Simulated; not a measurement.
DFT, PBE, plane waves, the program's default PAW files: diamond-structure Si, atoms displaced (Si80), 80 atoms. Basis and mesh were picked for this test and aren't claimed converged.

| Quantity | Result |
|---|---|
| cell | 5.43, 5.43, 54.31 Å; 90, 90, 90° |
| distance to the nearest atom | 2.26 to 2.36 Å |
| task | single point |
| k mesh | 4×4×1 |
| hamiltonian.xc | pbe |
| kind of files | paw |
| scf.occupations.method | fixed |
| output.forces | true |
| memory maximum (--max-ram) | 200GiB |
| accuracy | medium (default) |
| basis.precision | auto (default) |
| basis.xc_grid | 2 (default) |
| scf.eigensolver.kind | auto (default) |
| scf.mixing.algorithm | auto (default) |
| scf.mixing.preconditioner | auto (default) |
| scf.convergence.dr2_threshold | 1e-06 (default) |
| scf.lower_state_search | light (default) |
| k-points after symmetry | 10 |
| bands at the start | 240 |
| electrons | 320 |
| plane waves at Γ | 31241 |
| cutoff (eV) | 420 |
| FFT grid | 40×40×375 |
| symmetry operations | 1 |

Machine: one whole node, Arm Neoverse V2, 96 cores on 1 socket, no SMT, 1 L3 cache group; 94 cores' worth of CPU time may be used.

Times are wall-clock medians of two to five runs, from launch to exit, with nothing else on the machine. Processes are pinned to neighbouring cores unless said otherwise. The times hold for this build (release build for Arm (Neoverse V2), one process with threads). Scratch files lie in a memory file system.

Measured:

```csv
cores,layout,wall time
8,8 threads,36.1 s
16,16 threads,20.1 s
24,24 threads,14.9 s
48,48 threads,9.15 s
64,64 threads,7.51 s
```

### Question
Fit T(p) = s + w/p to these times and predict the runs with 32 threads and with 88 threads. How well does the fit hold?

### Answer
A fit of relative deviations gives s = 3.51 s and w = 265 core-seconds; it misses the rows shown by at most 2 %.

```json
[
 {"cores": "32", "layout": "32 threads", "fit": "11.8 s", "measured": "12.1 s", "measured against fit": "+3 %"},
 {"cores": "88", "layout": "88 threads", "fit": "6.52 s", "measured": "6.32 s", "measured against fit": "-3 %"}
]
```

Efficiency, counted from 8 cores, is near one half at 88 cores. The shortest time, 6.3 s, comes at 88 cores. The largest part on 88 cores, band solves (diag), takes 29 s on 8 and 4.8 s there.

Keys are those of the program.
